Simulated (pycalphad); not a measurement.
Computed with pycalphad from the COST 507 light-alloy database (1999), at 1 atm. No gas phase is included, though pure Ti would boil below 3850 K. These are 1990s assessments: newer ones move some temperatures and phases. Diffusion is slow at the low end, where real alloys seldom reach equilibrium.

Molar enthalpy of W-1.8Ti (at.%) in equilibrium (SER reference):

```csv
T (K),H (kJ/mol),phases
3850,177.69,LIQUID
3750,172.31,LIQUID
3650,139.42,BCC_A2 + LIQUID
3550,109.41,BCC_A2
3450,104.44,BCC_A2
3250,95.01,BCC_A2
3050,86.20,BCC_A2
2850,77.96,BCC_A2
2650,70.20,BCC_A2
2450,62.87,BCC_A2
2250,55.91,BCC_A2
2050,49.28,BCC_A2
1850,42.93,BCC_A2
1650,36.81,BCC_A2
1450,30.91,BCC_A2
1250,25.18,BCC_A2
1050,19.61,BCC_A2
850,14.19,BCC_A2
650,8.90,BCC_A2
```

Cooling from 3750 K to 3550 K, across the freezing range, releases 62.9 kJ/mol, or 347 J/g. The slope is 54 J/(mol K) in the liquid and 50 J/(mol K) just below the solidus, where it includes any heat of precipitation. Liquidus 3667 K, solidus 3593 K. Changes were sought between steps of 100 K, so a narrower field can be missed.

BCC_A2 is bcc.
